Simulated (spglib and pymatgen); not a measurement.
```
Co3(SnS)2
1.0
    2.68118     1.54798     4.33916
   -2.68118     1.54798     4.33916
    0.00000    -3.09596     4.33916
Co Sn S
3 2 2
Direct
  0.50000   0.00000   0.00000
  0.00000   0.50000   0.00000
  0.00000   0.00000   0.50000
  0.50000   0.50000   0.50000
  0.00000   0.00000   0.00000
  0.71954   0.71954   0.71954
  0.28046   0.28046   0.28046
```

Question: Compute the reciprocal basis b1, b2, b3 (a_i·b_j = 2π δ_ij).

Answer: rows in 1/Å:
```
 1.1717   0.6765   0.4827
-1.1717   0.6765   0.4827
 0.0000  -1.3530   0.4827
```

Zone volume 2.296 Å⁻³.

Question: How many irreducible k-points remain of a Γ-centred 5×5×5 mesh, with time reversal?

Answer: 19 of 125.

The structure is the DFT-relaxed one (GGA, GGA+U or r2SCAN) of Materials Project entry mp-19807. Analysis: spglib and pymatgen, 0.01 Å.
